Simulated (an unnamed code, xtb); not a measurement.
One start, two levels: TiF(CH3)3, start shape: square planar, trans C/C, C/F.

```xyz
14

Ti     0.5697    -0.1034    -0.1571
C      0.4445     1.6417    -1.7589
H      0.7428     2.5825    -1.2961
H      1.1115     1.4196    -2.5918
H     -0.5784     1.7262    -2.1257
C     -1.6829     0.3053     0.4642
H     -2.3458    -0.3051    -0.1490
H     -1.8226     0.0499     1.5145
H     -1.9165     1.3591     0.3128
C      0.6948    -1.8485     1.4447
H      0.3965    -2.7892     0.9819
H      1.7177    -1.9329     1.8115
H      0.0278    -1.6263     2.2776
F      2.6408    -0.4791    -0.7284
```
Charge 0, spin multiplicity 1.

With GFN2-xTB in xtb the first stationary point (minimum) lies 78.2 kcal/mol below the start; the intended bonds are there, in a shape that is tetrahedral; point group C3.

Q: What does B3LYP (VWN5)/def2-TZVP, restricted (unnamed code) give from the same start?

A: The same connectivity: the first stationary point (minimum) lies 113.4 kcal/mol below the start; the intended bonds are there, in a shape that is tetrahedral; point group C3.
Distances (Å): Ti1–C2 2.074, Ti1–C6 2.074, Ti1–C10 2.074, Ti1–F14 1.774, C2–H3 1.094, C2–H4 1.095, C2–H5 1.095, C6–H7 1.095, C6–H8 1.094, C6–H9 1.095, C10–H11 1.095, C10–H12 1.094, C10–H13 1.095; angles (°): C2–Ti1–C6 107.9, C2–Ti1–C10 107.9, C2–Ti1–F14 111.0, C6–Ti1–C10 107.9, C6–Ti1–F14 111.0, C10–Ti1–F14 111.0, Ti1–C2–H3 110.6, Ti1–C2–H4 109.8, Ti1–C2–H5 109.5, H3–C2–H4 108.8, H3–C2–H5 109.1, H4–C2–H5 108.9, Ti1–C6–H7 109.6, Ti1–C6–H8 110.6 (the first ones only).  Bonds are judged by distance (1.2 times the sum of covalent radii, 1.32 for bridging hydrogen, 1.5 where pieces are held stiffly; atoms across a flat four-ring of two O, N, S or halogen bridges, and doubly bridged s-block atoms, are not joined).
